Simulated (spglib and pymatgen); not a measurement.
## Rb(CoS)2: a form to analyse

Space group I4/mmm (No. 139); a = b = 3.7124 Å, c = 14.1112 Å, α = β = γ = 90.00°

```
atom  site  symmetry       x       y       z
----  ----  --------  ------  ------  ------
Rb      2a     4/mmm  0.0000  0.0000  0.0000
Co      4d      -4m2  0.0000  0.5000  0.2500
S       4e       4mm  0.0000  0.0000  0.3497
```

Problem. List the strongest reflections for neutron radiation (λ = 1.5401 Å).

Solution. Simulated powder pattern, neutron, λ = 1.5401 Å (kinematic, ideal powder, no thermal factors, coherent scattering alone; the 30 strongest lines at most, above 1 %, up to 2θ = 90°):

```
2θ (°)  I/Imax (%)       hkl
------  ----------  --------
24.77           13     (101)
25.22           13     (004)
30.64          100     (103)
34.12           16     (110)
36.48           49     (112)
38.22          4.8     (006)
40.09           19     (105)
42.89          2.1     (114)
49.02           43     (200)
51.77           12     (008)
52.16           69     (116)
55.68          6.3     (211)
55.91           12     (204)
58.93           64     (213)
63.47          2.6     (118)
63.81          8.3     (206)
64.44           20     (109)
65.11           17     (215)
71.85           24     (220)
74.06           28     (208)
76.57          5.8  (1 1 10)
77.51          7.9     (224)
78.85           15  (1 0 11)
80.10           21     (303)
81.81          6.5  (0 0 12)
81.98          8.1     (310)
83.36           28     (312)
84.42          5.9     (226)
84.99           28     (219)
85.60          6.3     (305)
```

The structure is the DFT-relaxed one (GGA, GGA+U or r2SCAN) of Materials Project entry mp-560663. By spglib and pymatgen, symprec 0.01 Å.
